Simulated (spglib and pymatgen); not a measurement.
Total pair distribution g(r) of the ideal crystal, all pairs weighted alike, broadened by a Gaussian of σ = 0.08 Å:

```
r (Å) | g(r)
      2.2 |  0.00
      2.3 |  0.05
      2.4 | #### 0.72
      2.5 | ################ 2.74
      2.6 | ############################# 5.01
      2.7 | ############################## 5.15
      2.8 | ########### 1.90
      2.9 | #### 0.75
      3.0 | ## 0.33
      3.1 |  0.04
      3.2 |  0.00
      3.3 |  0.09
      3.4 | ##### 0.89
      3.5 | ############ 2.07
      3.6 | ####### 1.13
      3.7 | # 0.15
      3.8 |  0.01
      3.9 |  0.01
      4.0 | # 0.15
      4.1 | ### 0.58
      4.2 | ##### 0.79
      4.3 | ########## 1.77
      4.4 | ################# 2.98
      4.5 | ########### 1.83
      4.6 | ## 0.40
      4.7 | ##### 0.94
      4.8 | ########### 1.85
      4.9 | ##### 0.84
      5.0 | ## 0.42
      5.1 | ### 0.56
      5.2 | ##### 0.90
      5.3 | ######## 1.35
      5.4 | ######## 1.31
      5.5 | ###### 1.07
      5.6 | ##### 0.84
      5.7 | ## 0.33
      5.8 |  0.06
      5.9 | ## 0.35
      6.0 | ####### 1.13
```

Pick the candidate that matches the pair distribution.
A. ZnS, P3m1 (No. 156), a = b = 3.8087 Å, c = 43.5887 Å, α = β = 90.00°, γ = 120.00°
B. ZnS, P6₃mc (No. 186), a = b = 3.8075 Å, c = 43.5957 Å, α = β = 90.00°, γ = 120.00°
C. La2S3, Pnma (No. 62), a = 7.6278 Å, b = 4.1583 Å, c = 15.8954 Å, α = β = γ = 90.00°
D. LaZn13, Fm-3c (No. 226), a = b = c = 12.0599 Å, α = β = γ = 90.00°

D, LaZn13, Fm-3c (No. 226), a = b = c = 12.0599 Å, α = β = γ = 90.00°

Other candidates: ZnS, DFT-relaxed, Materials Project mp-561196; ZnS, DFT-relaxed, Materials Project mp-556815; La2S3, DFT-relaxed, Materials Project mp-7475.

Coordinates from mp-1193170 of the Materials Project (computed, not measured). Worked out with spglib and pymatgen to 0.01 Å.
